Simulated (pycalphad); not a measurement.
All values are pycalphad results on the COST 507 light-alloy database (1999) (1 atm), not direct measurements. The database dates from 1999; later assessments differ in places, in temperatures and in the compounds included. Phase fractions are per mole of atoms.

Problem. Give the equilibrium state of Zn-0.75Al (at.%) at 440 K.

Solution. 
```
T = 440.00 K, P = 101325 Pa, N = 1 mol of atoms
G = -19045 J/mol, H = 3789 J/mol, S = 51.90 J/(mol K)  (SER reference)
chemical potentials (J/mol): Zn -19089, Al -13317
phase             fraction      x(Zn)      x(Al)
HCP_ZN              0.9963     0.9961     0.0039
FCC_A1              0.0037     0.0410     0.9590
```

FCC_A1 is fcc; HCP_ZN is hcp (Zn).
